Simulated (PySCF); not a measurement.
Gas-phase reaction: 6 Cl + C₄H₆ (butadiene) ⇌ 3 CHCl₂ + CH₃

Energies from PySCF, thermal terms from the rigid-rotor harmonic-oscillator model, ideal gas at 1 bar. † marks an energy on the PBE0/def2-TZVP geometry and frequencies; other levels use their own. MP2 and CCSD(T) freeze the core. 6-31G* has spherical d functions here. Open shells (unrestricted): Cl (multiplicity 2, electronic degeneracy 6), CHCl₂ (multiplicity 2), CH₃ (multiplicity 2); the rest are closed-shell singlets. Spin-orbit splitting is ignored; it lowers the true energy and changes the entropy of Cl. B3LYP is the form with VWN-RPA correlation. CHCl₂: computed as isolated molecules; such fragments, hydroxides, amides, oligomers or adducts are transient or little studied in the gas. MP2 isn't extrapolated to the basis-set limit; its ΔH°(298 K) is -296.2 kJ in def2-SVP and -440.3 kJ in def2-TZVPP. CCSD(T) isn't extrapolated to the basis-set limit; its ΔH°(298 K) is -261.3 kJ in def2-SVP and -383.1 kJ in def2-TZVPP. The harmonic model lacks anharmonicity and excited electronic states, which grow with temperature; levels with a mode under 35 cm⁻¹ are left out. Internal rotation in C₄H₆ (butadiene) is treated as a harmonic vibration of one conformer, which makes the entropy rough.

```json
[
 {"level": "B3LYP/6-31G*", "ΔE electronic, kJ": "-346", "ΔH°(298 K), kJ": "-373", "ΔS°(298 K), J/K": "-247", "ΔG°(1200 K), kJ": "-71"},
 {"level": "BLYP/def2-TZVP†", "ΔE electronic, kJ": "-400", "ΔH°(298 K), kJ": "-427", "ΔS°(298 K), J/K": "-246", "ΔG°(1200 K), kJ": "-126"},
 {"level": "CCSD(T)/def2-SVP†", "ΔE electronic, kJ": "-234", "ΔH°(298 K), kJ": "-261", "ΔS°(298 K), J/K": "-246", "ΔG°(1200 K), kJ": "40"},
 {"level": "CCSD(T)/def2-TZVPP†", "ΔE electronic, kJ": "-356", "ΔH°(298 K), kJ": "-383", "ΔS°(298 K), J/K": "-246", "ΔG°(1200 K), kJ": "-82"},
 {"level": "M06-2X/def2-TZVP†", "ΔE electronic, kJ": "-426", "ΔH°(298 K), kJ": "-453", "ΔS°(298 K), J/K": "-246", "ΔG°(1200 K), kJ": "-152"},
 {"level": "MP2/def2-SVP†", "ΔE electronic, kJ": "-269", "ΔH°(298 K), kJ": "-296", "ΔS°(298 K), J/K": "-246", "ΔG°(1200 K), kJ": "5"},
 {"level": "PBE0/def2-QZVP†", "ΔE electronic, kJ": "-484", "ΔH°(298 K), kJ": "-511", "ΔS°(298 K), J/K": "-246", "ΔG°(1200 K), kJ": "-210"},
 {"level": "ωB97X-V/def2-TZVP†", "ΔE electronic, kJ": "-450", "ΔH°(298 K), kJ": "-477", "ΔS°(298 K), J/K": "-246", "ΔG°(1200 K), kJ": "-176"}
]
```
ΔH° is lowest at PBE0/def2-QZVP† and highest at CCSD(T)/def2-SVP†. No reference value is set beside these.
